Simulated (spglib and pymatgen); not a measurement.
## Li₂GeN₂ in P2₁/c

Space group P2₁/c (No. 14); a = 5.605 Å, b = 6.684 Å, c = 5.549 Å, α = 90.00°, β = 92.34°, γ = 90.00°

```json
[
 {"atom": "Li", "site": "4e", "symmetry": "1", "x": "0.6834", "y": "0.4028", "z": "0.0931"},
 {"atom": "Li", "site": "4e", "symmetry": "1", "x": "0.0540", "y": "0.6633", "z": "0.2266"},
 {"atom": "Ge", "site": "4e", "symmetry": "1", "x": "0.3499", "y": "0.3623", "z": "0.4255"},
 {"atom": "N", "site": "4e", "symmetry": "1", "x": "0.2286", "y": "0.3511", "z": "0.1036"},
 {"atom": "N", "site": "4e", "symmetry": "1", "x": "0.3031", "y": "0.8776", "z": "0.0495"}
]
```

Question: List all atoms of the conventional cell.

Answer: 20 atoms, in fractional coordinates:

| atom | x | y | z |
|---|---|---|---|
| Li | 0.3166 | 0.5972 | 0.9069 |
| Li | 0.3166 | 0.9028 | 0.4069 |
| Li | 0.6834 | 0.0972 | 0.5931 |
| Li | 0.6834 | 0.4028 | 0.0931 |
| Li | 0.0540 | 0.6633 | 0.2266 |
| Li | 0.0540 | 0.8367 | 0.7266 |
| Li | 0.9460 | 0.1633 | 0.2734 |
| Li | 0.9460 | 0.3367 | 0.7734 |
| Ge | 0.3499 | 0.1377 | 0.9255 |
| Ge | 0.3499 | 0.3623 | 0.4255 |
| Ge | 0.6501 | 0.6377 | 0.5745 |
| Ge | 0.6501 | 0.8623 | 0.0745 |
| N | 0.2286 | 0.1489 | 0.6036 |
| N | 0.2286 | 0.3511 | 0.1036 |
| N | 0.7714 | 0.6489 | 0.8964 |
| N | 0.7714 | 0.8511 | 0.3964 |
| N | 0.3031 | 0.6224 | 0.5495 |
| N | 0.3031 | 0.8776 | 0.0495 |
| N | 0.6969 | 0.1224 | 0.9505 |
| N | 0.6969 | 0.3776 | 0.4505 |

Structure: Materials Project mp-1029776, relaxed with DFT. By spglib and pymatgen, symprec 0.01 Å.
